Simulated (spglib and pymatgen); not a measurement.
## Ce(Re$_{2}$Si)$_{2}$: a form to analyse

```cif
data_Ce2Re8Si4
_chemical_formula_sum 'Ce2 Si4 Re8'
_space_group_name_H-M_alt 'Cmmm'
_space_group_IT_number 65
_space_group_name_Hall '-C 2 2'
_cell_length_a 4.16706
_cell_length_b 13.77603
_cell_length_c 4.11590
_cell_angle_alpha 90.000
_cell_angle_beta 90.000
_cell_angle_gamma 90.000
loop_
_space_group_symop_operation_xyz
  'x, y, z'
  '-x, -y, -z'
  '-x, -y, z'
  'x, y, -z'
  'x, -y, -z'
  '-x, y, z'
  '-x, y, -z'
  'x, -y, z'
  'x+1/2, y+1/2, z'
  '-x+1/2, -y+1/2, -z'
  '-x+1/2, -y+1/2, z'
  'x+1/2, y+1/2, -z'
  'x+1/2, -y+1/2, -z'
  '-x+1/2, y+1/2, z'
  '-x+1/2, y+1/2, -z'
  'x+1/2, -y+1/2, z'
loop_
_atom_site_label
_atom_site_type_symbol
_atom_site_symmetry_multiplicity
_atom_site_Wyckoff_symbol
_atom_site_fract_x
_atom_site_fract_y
_atom_site_fract_z
_atom_site_occupancy
Ce1 Ce 2 a 0.00000 0.00000 0.00000 1
Si1 Si 4 j 0.50000 0.08890 0.50000 1
Re1 Re 4 j 0.50000 0.31144 0.50000 1
Re2 Re 4 i 0.00000 0.30441 0.00000 1
```

### Question
Which lines does a powder of this crystal give with Cu Kα radiation (λ = 1.54184 Å)?

### Answer
Simulated powder pattern, Cu Kα, λ = 1.54184 Å (kinematic, ideal powder, no thermal factors, no anomalous dispersion; the 30 strongest lines at most, above 1 %, up to 2θ = 90°):

| 2θ (°) | I/Imax (%) | hkl |
|---|---|---|
| 12.85 | 69 | (020) |
| 22.29 | 2.8 | (110) |
| 25.87 | 3.3 | (040) |
| 33.94 | 5.4 | (041) |
| 36.39 | 100 | (131) |
| 39.24 | 8.4 | (060) |
| 43.43 | 22 | (200) |
| 44.00 | 21 | (002) |
| 45.19 | 36 | (151) |
| 45.48 | 6.9 | (220) |
| 46.03 | 6.7 | (022) |
| 53.19 | 4.9 | (080) |
| 56.23 | 2.5 | (241) |
| 56.32 | 12 | (171) |
| 59.95 | 5.0 | (260) |
| 60.41 | 4.9 | (062) |
| 63.54 | 14 | (202) |
| 65.14 | 4.9 | (222) |
| 68.06 | 4.5 | (0 10 0) |
| 71.01 | 4.3 | (280) |
| 71.43 | 4.2 | (082) |
| 75.08 | 13 | (331) |
| 75.90 | 12 | (133) |
| 77.29 | 4.9 | (262) |
| 80.96 | 6.9 | (351) |
| 81.75 | 6.8 | (153)+(192) |
| 84.27 | 5.1 | (2 10 0) |
| 84.66 | 5.1 | (0 10 2) |
| 87.44 | 5.2 | (282) |
| 89.61 | 3.6 | (371) |

Structure: Materials Project mp-27861, relaxed with DFT. Analysis: spglib and pymatgen, 0.01 Å.
